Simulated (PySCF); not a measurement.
Gas-phase reaction: 2 SnH2Cl2 = SnHCl + 2 H + SnHCl3

Computed with PySCF and rigid-rotor harmonic-oscillator thermochemistry at 1 bar. † marks an energy on the PBE0/def2-TZVP geometry and frequencies. CCSD(T) freezes the core. Open shells (unrestricted): H (multiplicity 2); the rest are closed-shell singlets. Sn: scalar-relativistic def2 core potential, no spin-orbit coupling. SnH2Cl2, SnHCl, SnHCl3: computed as isolated molecules; such fragments, hydroxides, amides, oligomers or adducts are transient or little studied in the gas. CCSD(T) isn't extrapolated to the basis-set limit.

```
level                ΔH°(298 K), kJ
-------------------  --------------
CCSD(T)/def2-SVP†        (withheld)
CCSD(T)/def2-TZVPP†             478
M06-2X/def2-TZVP†               467
PBE0/def2-QZVP†          (withheld)
ωB97M-V/def2-TZVP†              475
```

Question: What belongs in the gaps?

Answer: 
- CCSD(T)/def2-SVP†, ΔH°(298 K), kJ: 458
- PBE0/def2-QZVP†, ΔH°(298 K), kJ: 460
